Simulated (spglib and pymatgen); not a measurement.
Space group Pnma (No. 62); a = 5.497 Å, b = 7.412 Å, c = 5.180 Å, α = β = γ = 90.00°

```json
[
 {"atom": "Tb", "site": "4c", "symmetry": ".m.", "x": "0.4290", "y": "0.2500", "z": "0.4817"},
 {"atom": "Ni", "site": "4b", "symmetry": "-1", "x": "0.0000", "y": "0.0000", "z": "0.5000"},
 {"atom": "O", "site": "4c", "symmetry": ".m.", "x": "0.0242", "y": "0.2500", "z": "0.5951"},
 {"atom": "O", "site": "8d", "symmetry": "1", "x": "0.1980", "y": "0.0482", "z": "0.1977"}
]
```

### Question
Decompose the zone-centre vibrations into irreducible representations and say which are IR or Raman active.

### Answer
Point group mmm, 20 atoms in the primitive cell, 60 modes. Γ = 7Ag + 5B1g + 7B2g + 5B3g + 8Au + 10B1u + 8B2u + 10B3u. Acoustic: B1u + B2u + B3u. IR active: 9B1u + 7B2u + 9B3u. Raman active: 7Ag + 5B1g + 7B2g + 5B3g. Silent: 8Au. (Labels as in phonopy's character tables, standard setting.)

Coordinates from mp-755865 of the Materials Project (computed, not measured). Worked out with spglib and pymatgen to 0.01 Å.
